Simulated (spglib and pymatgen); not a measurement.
Gd₂AlGe₂ in C2/c

Space group C2/c (No. 15); a = 10.327 Å, b = 5.698 Å, c = 7.786 Å, α = 90.00°, β = 105.21°, γ = 90.00°

```
atom  site  symmetry       x       y       z
----  ----  --------  ------  ------  ------
Gd      8f         1  0.3550  0.1298  0.3529
Al      4e         2  0.0000  0.1633  0.2500
Ge      8f         1  0.3628  0.3715  0.0018
```

Q: How many optical modes are there at Γ, of which symmetry, and which show in IR and Raman spectra?

A: Point group 2/m, 10 atoms in the primitive cell, 30 modes. Γ = 7Ag + 8Bg + 7Au + 8Bu. Acoustic: Au + 2Bu. IR active: 6Au + 6Bu. Raman active: 7Ag + 8Bg. Silent: none. (Labels as in phonopy's character tables, standard setting.)

The structure is the DFT-relaxed one (GGA, GGA+U or r2SCAN) of Materials Project entry mp-20816. Analysis: spglib and pymatgen, 0.01 Å.
